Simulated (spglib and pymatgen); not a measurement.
**ScCoGe in Pnma**

```cif
data_Co4Ge4Sc4
_chemical_formula_sum 'Sc4 Co4 Ge4'
_space_group_name_H-M_alt 'Pnma'
_space_group_IT_number 62
_space_group_name_Hall '-P 2ac 2n'
_cell_length_a 6.48167
_cell_length_b 4.04392
_cell_length_c 6.95171
_cell_angle_alpha 90.000
_cell_angle_beta 90.000
_cell_angle_gamma 90.000
loop_
_space_group_symop_operation_xyz
  'x, y, z'
  '-x, -y, -z'
  '-x+1/2, -y, z+1/2'
  'x+1/2, y, -z+1/2'
  'x+1/2, -y+1/2, -z+1/2'
  '-x+1/2, y+1/2, z+1/2'
  '-x, y+1/2, -z'
  'x, -y+1/2, z'
loop_
_atom_site_label
_atom_site_type_symbol
_atom_site_symmetry_multiplicity
_atom_site_Wyckoff_symbol
_atom_site_fract_x
_atom_site_fract_y
_atom_site_fract_z
_atom_site_occupancy
Sc1 Sc 4 c 0.00517 0.75000 0.29844 1
Co1 Co 4 c 0.15063 0.25000 0.06011 1
Ge1 Ge 4 c 0.28644 0.25000 0.39130 1
```

Decompose the zone-centre vibrations into irreducible representations and say which are IR or Raman active.

Point group mmm, 12 atoms in the primitive cell, 36 modes. Γ = 6Ag + 3B1g + 6B2g + 3B3g + 3Au + 6B1u + 3B2u + 6B3u. Acoustic: B1u + B2u + B3u. IR active: 5B1u + 2B2u + 5B3u. Raman active: 6Ag + 3B1g + 6B2g + 3B3g. Silent: 3Au. (Labels as in phonopy's character tables, standard setting.)

The structure is the DFT-relaxed one (GGA, GGA+U or r2SCAN) of Materials Project entry mp-1095261. By spglib and pymatgen, symprec 0.01 Å.
